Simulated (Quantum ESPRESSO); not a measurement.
Quantum ESPRESSO 7.5, DFT, PBE, plane waves, PseudoDojo 0.5 standard norm-conserving PBE (local tails restored to the Coulomb form): a series of growing systems, each on 32 ranks. The k mesh and basis are held over the series and aren't claimed converged, least of all for the small cells.

| Item | Value |
|---|---|
| task | scf |
| k mesh | gamma |
| ecutwfc | 84 Ry |
| ecutrho | 336 Ry |
| occupations | fixed |
| tprnfor | true |
| tstress | false |
| k-point pools (-nk) | 1 |
| diagonalization | david (default) |
| mixing_mode | plain (default) |
| mixing_beta | 0.7 (default) |
| mixing_ndim | 8 (default) |

Machine: one whole node, AMD EPYC (Zen 5), 96 cores on 1 socket, no SMT, 12 L3 cache groups.

Wall times, medians of two to five repeats, each run alone on the node (launch to exit). Unless noted, each process is bound to its own block of adjacent cores. The times hold for this build (conda-forge: Open MPI 5.0, OpenMP, OpenBLAS 0.3.34 (pthreads), FFTW, ScaLAPACK, ELPA). Scratch files lie in a memory file system.

Measured:

```json
[
 {"system": "wurtzite GaN, atoms displaced (Ga8N8), 16 atoms", "conv_thr": "1.6e-08 Ry", "bands": "72", "electrons": "144", "G-vectors of the density": "64112", "SCF iterations": "16", "wall time": "1.5 s", "peak memory": "0.60 GiB"},
 {"system": "wurtzite GaN, atoms displaced (Ga16N16), 32 atoms", "conv_thr": "3.2e-08 Ry", "bands": "144", "electrons": "288", "G-vectors of the density": "128167", "SCF iterations": "15", "wall time": "3.2 s", "peak memory": "1.0 GiB"},
 {"system": "wurtzite GaN, atoms displaced (Ga24N24), 48 atoms", "conv_thr": "4.8e-08 Ry", "bands": "216", "electrons": "432", "G-vectors of the density": "192344", "SCF iterations": "16", "wall time": "5.4 s", "peak memory": "1.4 GiB"}
]
```

Still to run:

| system | conv_thr | bands | electrons | G-vectors of the density |
|---|---|---|---|---|
| wurtzite GaN, atoms displaced (Ga36N36), 72 atoms | 7.2e-08 Ry | 324 | 648 | 288481 |
| wurtzite GaN, atoms displaced (Ga54N54), 108 atoms | 1.08e-07 Ry | 486 | 972 | 432653 |

Question: Extrapolate to the larger systems: what do they cost?

Answer: The two largest measured give a power of ln(5.4/3.2) / ln(48/32) = 1.29 in the count of atoms; the table sets what it predicts beside the runs.

| system | time by that power | SCF iterations | wall time | peak memory |
|---|---|---|---|---|
| wurtzite GaN, atoms displaced (Ga36N36), 72 atoms | 9.1 s | 15 | 11 s | 2.4 GiB |
| wurtzite GaN, atoms displaced (Ga54N54), 108 atoms | 15 s | 16 | 31 s | 4.5 GiB |

From the smallest system to the largest the time grows as the power 1.6 of the count of atoms; from step to step the powers are 1.1, 1.3, 1.8, 2.6. In the smallest, launch, exit and the like take 0.58 s of the 1.5 s.
